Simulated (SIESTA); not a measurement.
A self-consistent single point of Li2MoO3 (P1, 12 atoms in the cell) with SIESTA

Level of theory: GGA PBEsol, numerical atomic orbitals TZP, PseudoDojo PBEsol standard norm-conserving potentials (rewritten from UPF to PSML) (SIESTA).

Input as run:

```
# files in the folder: Li.psml Mo.psml O.psml (PseudoDojo PBEsol standard)
SystemName  Li2MoO3
SystemLabel Li2MoO3

NumberOfAtoms                12
NumberOfSpecies              3
%block ChemicalSpeciesLabel
  1 3 Li
  2 42 Mo
  3 8 O
%endblock ChemicalSpeciesLabel
LatticeConstant              1.0 Ang
%block LatticeVectors
     4.931210000    0.000000000    0.000000000
     2.251715000    4.392502000    0.000000000
     1.680329000   -0.060591000    4.932994000
%endblock LatticeVectors
AtomicCoordinatesFormat      Ang
%block AtomicCoordinatesAndAtomicSpecies
     7.717969488    3.455845667    4.885656990  1
     1.136885452    0.843193973    0.042872651  1
     3.597346773    2.225624281   -0.015070297  1
     1.970069934    2.183504269    2.438901832  1
     4.508491099    3.710221041    2.461652800  2
     4.374639398    0.589308556    2.470616050  2
     6.160179729    0.581795728    3.613684487  3
     2.681117719    3.752744390    1.341286002  3
     3.705948437    2.130303996    3.583484697  3
     5.164333051    2.218928722    1.356849598  3
     2.816359815    0.767420741    1.138095979  3
     6.040406421    3.562865743    3.813436213  3
%endblock AtomicCoordinatesAndAtomicSpecies

XC.functional                GGA
XC.authors                   PBEsol
PAO.BasisSize                TZP
PAO.EnergyShift              0.01 Ry
PAO.Polarization.NonPerturbative true
MeshCutoff                   350 Ry
%block kgrid.MonkhorstPack
    5   0   0  0.0
    0   5   0  0.0
    0   0   4  0.0
%endblock kgrid.MonkhorstPack
OccupationFunction           FD
ElectronicTemperature        10 K

MaxSCFIterations             150
SCF.Mixer.Method             Pulay
SCF.Mixer.Weight             0.2
SCF.Mixer.History            8
SCF.DM.Tolerance             1.0E-05
Diag.ParallelOverK           true
WriteForces                  true
```

Output, abridged:

```
reinit: Reading from file input.fdf

reinit: System Name: Li2MoO3
reinit: System Label: Li2MoO3

coor:   Atomic-coordinates input format  =     Cartesian coordinates
coor:                                          (in Angstroms)

siesta: Atomic coordinates (Bohr) and species
siesta:     14.58485   6.53060   9.23255  1        1
siesta:      2.14840   1.59341   0.08102  1        2
siesta:      6.79800   4.20582  -0.02848  1        3
siesta:      3.72289   4.12623   4.60886  1        4
siesta:      8.51981   7.01130   4.65185  2        5
siesta:      8.26687   1.11363   4.66879  2        6
siesta:     11.64105   1.09943   6.82887  3        7
siesta:      5.06658   7.09166   2.53466  3        8
siesta:      7.00323   4.02569   6.77180  3        9
siesta:      9.75918   4.19317   2.56407  3       10
siesta:      5.32215   1.45022   2.15069  3       11
siesta:     11.41471   6.73284   7.20635  3       12

siesta: System type = bulk

initatomlists: Number of atoms, orbitals, and projectors:     12   180   146

siesta: ******************** Simulation parameters ****************************
redata: Spin configuration                          = none
redata: Time-Reversal Symmetry                      = T
redata: Number of Atomic Species                    =        3
redata: Mesh Cutoff                                 =   350.0000 Ry
redata: Net charge of the system                    =     0.0000 |e|
redata: Min. number of SCF Iter                     =        0
redata: Max. number of SCF Iter                     =      150
redata: SCF convergence failure will abort job
redata: SCF mix quantity                            = Hamiltonian
redata: Mix DM or H after convergence               =   F
redata: Recompute H after scf cycle                 =   F
redata: Mix DM in first SCF step                    =   T
redata: No kicks to SCF
redata: DM Mixing Weight for Kicks                  =     0.5000
   [... lines left out ...]
diag: Parallel distribution                         =     1 x     1
diag: Used triangular part                          = Lower
diag: Absolute tolerance                            =  0.100E-15
diag: Orthogonalization factor                      =  0.100E-05
diag: Memory factor                                 =  1.0000

superc: Internal auxiliary supercell:     7 x     5 x     7  =     245
superc: Number of atoms, orbitals, and projectors:   2940  44100  35770

                        Single-point calculation

superc: Internal auxiliary supercell:     7 x     5 x     7  =     245
superc: Number of atoms, orbitals, and projectors:   2940  44100  35770

outcell: Unit cell vectors (Ang):
        4.931210    0.000000    0.000000
        2.251715    4.392502    0.000000
        1.680329   -0.060591    4.932994

outcell: Cell vector modules (Ang)   :    4.931210    4.936020    5.211680
outcell: Cell angles (23,13,12) (deg):     82.1411     71.1909     62.8591
outcell: Cell volume (Ang**3)        :    106.8504
new_DM -- step:     1
Initializing Density Matrix...

Attempting to read DM from file... Failed...
DM filled with atomic data:

InitMesh: MESH = 48 x 50 x 60 = 144000
InitMesh: Mesh cutoff (required, used) =   350.000   358.165 Ry

stepf: Fermi-Dirac step function
        iscf     Eharris(eV)        E_KS(eV)     FreeEng(eV)     dDmax    Ef(eV) dHmax(eV)
   scf:    1    -7143.170101    -7261.596217    -7261.596217  1.032251 -2.895675 24.128762
   scf:    2    -7318.909203    -7295.846307    -7295.846307  0.198420 -5.342019  9.991775
   scf:    3    -7297.789976    -7301.214355    -7301.214355  0.175742 -6.464937  2.281388
   scf:    4    -7292.738942    -7299.569675    -7299.569675  0.151518 -5.903775  5.827548
   scf:    5    -7303.356743    -7301.893990    -7301.893990  0.059970 -6.299576  2.010119
   scf:    6    -7302.360251    -7302.226353    -7302.226353  0.027193 -6.468657  0.398554
   [... 7 lines left out ...]
   scf:   14    -7302.236136    -7302.236137    -7302.236148  0.000100 -6.499640  0.001441
   scf:   15    -7302.236138    -7302.236137    -7302.236149  0.000087 -6.499574  0.001094
   scf:   16    -7302.236138    -7302.236138    -7302.236149  0.000054 -6.499355  0.000894
   scf:   17    -7302.236137    -7302.236138    -7302.236149  0.000031 -6.499442  0.000194
   scf:   18    -7302.236138    -7302.236138    -7302.236149  0.000002 -6.499432  0.000162
SCF Convergence by DM+H criterion
max |DM_out - DM_in|         :     0.0000021299
max |H_out - H_in|      (eV) :     0.0001621026
SCF cycle converged after 18 iterations

Using DM_out to compute the final energy and forces

siesta: E_KS(eV) =            -7302.2361

siesta: E_KS - E_eggbox =     -7302.2361

siesta: Atomic forces (eV/Ang):
     1   -0.070868    0.194169   -0.038441
     2    0.126895   -0.082004   -0.045336
     3   -0.063111   -0.202361    0.059427
     4    0.030691   -0.177669    0.108535
     5    0.688667    1.547248    0.117765
     6   -1.379247   -0.398914    0.603652
     7    0.090063    0.280834    0.111678
     8    0.351477   -0.693950   -0.605204
     9   -0.309865    0.007496    0.165185
    10    0.384925   -0.471524   -0.405813
    11    0.107429   -0.201550    0.441325
    12    0.037596    0.194361   -0.513780
   Tot   -0.005348   -0.003864   -0.001007
   Max    1.547248
   Res    0.463958    sqrt( Sum f_i^2 / 3N )
   Max    1.547248    constrained

Stress tensor Voigt[x,y,z,yz,xz,xy] (kbar):       20.94        1.29        9.02      -28.59       15.44       13.42
(Free)E + p*V (eV/cell)    -7302.9309
Target enthalpy (eV/cell)    -7302.2361

siesta: Program's energy decomposition (eV):
siesta: Ebs     =     -1958.854221
siesta: Eions   =     11434.654931
siesta: Ena     =      2330.610112
siesta: Ekin    =      3579.482459
siesta: Enl     =      -447.098513
siesta: Eso     =         0.000000
siesta: Edftu   =         0.000000
siesta: DEna    =        75.015921
siesta: DUscf   =         7.213015
siesta: DUext   =         0.000000
siesta: Ex      =     -1307.279526
siesta: Ec      =      -105.524676
siesta: Exc     =     -1412.804202
siesta: Eharris =     -7302.236138
siesta: Etot    =     -7302.236138
siesta: FreeEng =     -7302.236149

siesta: Atomic forces (eV/Ang):
siesta:      1   -0.070868    0.194169   -0.038441
siesta:      2    0.126895   -0.082004   -0.045336
siesta:      3   -0.063111   -0.202361    0.059427
siesta:      4    0.030691   -0.177669    0.108535
siesta:      5    0.688667    1.547248    0.117765
siesta:      6   -1.379247   -0.398914    0.603652
siesta:      7    0.090063    0.280834    0.111678
siesta:      8    0.351477   -0.693950   -0.605204
siesta:      9   -0.309865    0.007496    0.165185
siesta:     10    0.384925   -0.471524   -0.405813
siesta:     11    0.107429   -0.201550    0.441325
siesta:     12    0.037596    0.194361   -0.513780
siesta: ----------------------------------------
siesta:    Tot   -0.005348   -0.003864   -0.001007

siesta: Stress tensor (static) (eV/Ang**3):
siesta:     0.013071    0.008376    0.009639
siesta:     0.008376    0.000806   -0.017844
siesta:     0.009639   -0.017844    0.005629

siesta: Cell volume =        106.850376 Ang**3

siesta: Pressure (static):
siesta:                Solid            Molecule  Units
siesta:          -0.00007081         -0.00013090  Ry/Bohr**3
siesta:          -0.00650171         -0.01201832  eV/Ang**3
siesta:         -10.41688965        -19.25547151  kBar
```

The run converged in 18 iterations.

The starting cell comes from a database of computed structures (which also holds hypothetical and non-ambient phases and stackings), without a prior relaxation at this level. Its atoms were displaced at random from the sites of space group no. 2. Spin polarisation is off. Values carry the incompleteness of an atom-centred basis. Forces in this geometry exceed 1 eV/Å.

Cost on one core of a shared machine: roughly 3 min.
